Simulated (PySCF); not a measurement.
Gas-phase reaction: 2 SnHCl3 = SnCl2 + 2 Cl + SnH2Cl2

Method: PySCF energies plus ideal-gas RRHO corrections (1 bar). † marks an energy on the PBE0/def2-TZVP geometry and frequencies; other levels use their own. MP2 and CCSD(T) freeze the core. Open shells (unrestricted): Cl (multiplicity 2, electronic degeneracy 6); the rest are closed-shell singlets. Spin-orbit splitting is ignored; it lowers the true energy and changes the entropy of Cl. Sn: scalar-relativistic def2 core potential, no spin-orbit coupling. SnHCl3, SnH2Cl2: computed as isolated molecules; such fragments, hydroxides, amides, oligomers or adducts are transient or little studied in the gas. MP2 isn't extrapolated to the basis-set limit; its ΔH°(298 K) is 528.1 kJ in def2-SVP and 551.9 kJ in def2-TZVPP. CCSD(T) isn't extrapolated to the basis-set limit; its ΔH°(298 K) is 490.7 kJ in def2-SVP and 520.7 kJ in def2-TZVPP. The harmonic model lacks anharmonicity and excited electronic states, which grow with temperature; levels with a mode under 35 cm⁻¹ are left out. Soft modes under 120 cm⁻¹ make the harmonic entropy rough for SnHCl3, SnCl2, SnH2Cl2.

| level | ΔE electronic, kJ | ΔH°(298 K), kJ | ΔS°(298 K), J/K | ΔG°(2500 K), kJ |
|---|---|---|---|---|
| CCSD(T)/def2-SVP† | 495 | 491 | 266 | -153 |
| MP2/def2-SVP† | 532 | 528 | 266 | -116 |
| MP2/def2-TZVPP† | 556 | 552 | 266 | -92 |
| PBE/def2-SVP | 529 | 525 | 263 | -112 |
| PBE0/def2-QZVP† | 536 | 532 | 266 | -112 |
| r2SCAN/def2-TZVP† | 548 | 544 | 266 | -100 |
ΔH° is lowest at CCSD(T)/def2-SVP† and highest at MP2/def2-TZVPP†. No reference value is set beside these.
